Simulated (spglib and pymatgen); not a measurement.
Space group C2 (No. 5); a = 13.590 Å, b = 6.075 Å, c = 9.599 Å, α = γ = 90.00°, β = 98.07°

```csv
atom,site,symmetry,x,y,z
Cu,2b,2,0.5000,0.2340,0.5000
Cu,4c,1,0.3549,0.2382,0.0732
Cu,4c,1,0.2146,0.2333,0.6425
Sn,4c,1,0.0742,0.2230,0.2235
Te,2a,2,0.0000,0.5174,0.0000
Te,4c,1,0.3519,0.0030,0.5549
Te,4c,1,0.4172,0.4659,0.2921
Te,4c,1,0.2251,0.9638,0.1379
```

**Question.** Generate every atomic position in the conventional cell.

**Answer.** 28 atoms, in fractional coordinates:

```csv
atom,x,y,z
Cu,0.0000,0.7340,0.5000
Cu,0.5000,0.2340,0.5000
Cu,0.1451,0.7382,0.9268
Cu,0.3549,0.2382,0.0732
Cu,0.6451,0.2382,0.9268
Cu,0.8549,0.7382,0.0732
Cu,0.2146,0.2333,0.6425
Cu,0.2854,0.7333,0.3575
Cu,0.7146,0.7333,0.6425
Cu,0.7854,0.2333,0.3575
Sn,0.0742,0.2230,0.2235
Sn,0.4258,0.7230,0.7765
Sn,0.5742,0.7230,0.2235
Sn,0.9258,0.2230,0.7765
Te,0.0000,0.5174,0.0000
Te,0.5000,0.0174,0.0000
Te,0.1481,0.5030,0.4451
Te,0.3519,0.0030,0.5549
Te,0.6481,0.0030,0.4451
Te,0.8519,0.5030,0.5549
Te,0.0828,0.9659,0.7079
Te,0.4172,0.4659,0.2921
Te,0.5828,0.4659,0.7079
Te,0.9172,0.9659,0.2921
Te,0.2251,0.9638,0.1379
Te,0.2749,0.4638,0.8621
Te,0.7251,0.4638,0.1379
Te,0.7749,0.9638,0.8621
```

Coordinates from mp-1103821 of the Materials Project (computed, not measured). By spglib and pymatgen, symprec 0.01 Å.
